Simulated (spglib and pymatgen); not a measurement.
**TmAlAu: a form to analyse**

Space group Pnma (No. 62); a = 7.0423 Å, b = 4.4147 Å, c = 7.7131 Å, α = β = γ = 90.00°

```
atom  site  symmetry       x       y       z
----  ----  --------  ------  ------  ------
Tm      4c       .m.  0.0082  0.2500  0.6993
Al      4c       .m.  0.1757  0.2500  0.0780
Au      4c       .m.  0.2839  0.2500  0.4060
```

### Question
Compute the powder pattern for Cu Kα radiation (λ = 1.54184 Å).

### Answer
Simulated powder pattern, Cu Kα, λ = 1.54184 Å (kinematic, ideal powder, no thermal factors, no anomalous dispersion; the 30 strongest lines at most, above 1 %, up to 2θ = 90°):

```tsv
2θ (°)	I/Imax (%)	hkl
26.35	32	(102)
26.48	54	(111)
33.37	34	(112)
34.49	32	(202)
34.60	100	(211)
37.23	10.0	(103)
40.15	14	(301)
40.61	46	(013)
40.88	34	(020)
45.22	8.3	(302)
45.31	9.4	(311)
49.29	12	(122)
51.94	9.3	(400)
52.81	5.3	(303)
53.46	6.2	(114)
54.24	6.6	(204)
54.53	18	(222)
56.48	6.1	(123)
58.64	9.3	(321)
61.54	6.5	(105)
62.59	6.4	(322)
65.45	6.0	(115)
66.19	15	(314)
67.93	9.4	(413)
68.13	8.3	(420)
70.09	6.2	(224)
70.41	13	(231)
74.26	7.9	(033)
74.94	11	(512)
76.55	6.9	(125)
```

Structure: Materials Project mp-1102248, relaxed with DFT. Analysis: spglib and pymatgen, 0.01 Å.
